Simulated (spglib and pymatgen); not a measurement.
Film: HoCuSn, P6₃mc (No. 186), a = b = 4.4918 Å, c = 7.2486 Å, α = β = 90.00°, γ = 120.00°.

Substrate: TiO2, P4₂/mnm (No. 136), a = b = 4.5998 Å, c = 2.9592 Å, α = β = γ = 90.00°; face (110).

Task: How well do low-index faces of HoCuSn match TiO2 (110)? Give a small common cell within about 3 % in length and 1 % in angle.

Result: Several could match; the one computed here: lattice matching after Zur and McGill, cells up to 250 Å², about 3 % in length and 1 % in angle, strain as put on the film; geometry alone, chemistry at the interface ignored.

```tsv
film face	film meshes	substrate meshes	area (Å²)	side 1 (Å)	side 2 (Å)	angle (°)	strain 1 (%)	strain 2 (%)
(001)	12	11	211.8	8.79	24.46	79.8	-2.1	+2.9
(100)	7	12	231.0	7.15	32.33	89.3	-1.4	+2.8
(110)	none	–	–	–	–	–	–	–
(101)	none	–	–	–	–	–	–	–
```

TiO2: Structure: Materials Project mp-2657, relaxed with DFT.

Structure: Materials Project mp-1024954, relaxed with DFT. By spglib and pymatgen, symprec 0.01 Å.
